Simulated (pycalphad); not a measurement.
CALPHAD calculation (pycalphad, COST 507 light-alloy database (1999)), 1 atm. The data set is of 1999 and partly superseded. Amounts are mole fractions of atoms.

### Question
Compare equilibrium and Scheil-Gulliver solidification of Al-0.21Zn-9.84Sn (at.%).

### Answer
Both start at the liquidus, 615 °C. In full equilibrium the last liquid goes at 228 °C (range 387 K), and at 227 °C the alloy holds fcc + bct (Sn). With no diffusion in the solid (Scheil-Gulliver, steps of 2 K) the liquid lasts to an invariant point at 197 °C (range 418 K), where the last 0.01 of it freezes; the solid then holds fcc 0.90, bct (Sn) 0.10, hcp (Zn) under 0.01.

```csv
"last step ahead of the change, T (°C)",liquid left there,liquid composition there (at.%),solids forming below it
615,1.00,"0.21 Zn, 9.8 Sn",fcc
227,0.10,"1.1 Zn, 97.0 Sn",bct (Sn) + fcc
197,0.01,"13.4 Zn, 85.4 Sn",bct (Sn) + fcc + hcp (Zn)
```
Solids once formed stay as they are in this model, so peritectic reactions do not proceed; the changes are located to one step.
